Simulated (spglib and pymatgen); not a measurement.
The cell below is in an arbitrary setting: basis, origin, orientation and order of atoms are not standard.

```
ErB4Os
1.0
    5.92973     0.00000     0.00000
    0.00000    11.47140     3.54784
   -5.92973   -11.47140     0.00000
B Er Os
16 4 4
Direct
  0.30983   0.83789   0.09969
  0.25013   0.83789   0.53999
  0.69915   0.83789   0.37811
  0.98173   0.83789   0.02280
  0.39183   0.83789   0.25580
  0.08261   0.83789   0.26157
  0.13255   0.83789   0.76157
  0.01991   0.83789   0.38388
  0.43987   0.83789   0.88388
  0.84997   0.83789   0.11688
  0.75589   0.83789   0.52280
  0.74909   0.83789   0.87811
  0.52187   0.83789   0.03999
  0.81179   0.83789   0.75580
  0.07581   0.83789   0.61688
  0.58157   0.83789   0.59969
  0.89406   0.33789   0.91973
  0.19428   0.33789   0.71995
  0.63742   0.33789   0.41973
  0.93764   0.33789   0.21995
  0.65142   0.33789   0.66375
  0.46360   0.33789   0.97593
  0.18028   0.33789   0.47593
  0.36810   0.33789   0.16375
```

Problem. Determine the space group and list the independent atoms.

Solution. Orthorhombic, point group mmm, Pearson symbol oP24; the primitive cell holds 24 atoms. Sites, in one of the equivalent choices of origin:

Space group Pbam (No. 55); a = 5.930 Å, b = 11.471 Å, c = 3.548 Å, α = β = γ = 90.00°

```
atom  site  symmetry       x       y       z
----  ----  --------  ------  ------  ------
Er      4g       ..m  0.1283  0.1501  0.0000
B       4h       ..m  0.2900  0.3140  0.5000
B       4h       ..m  0.3641  0.4702  0.5000
B       4h       ..m  0.3871  0.0470  0.5000
B       4h       ..m  0.4750  0.1917  0.5000
Os      4g       ..m  0.1417  0.4061  0.0000
```

Coordinates from mp-1191929 of the Materials Project (computed, not measured). Worked out with spglib and pymatgen to 0.01 Å.
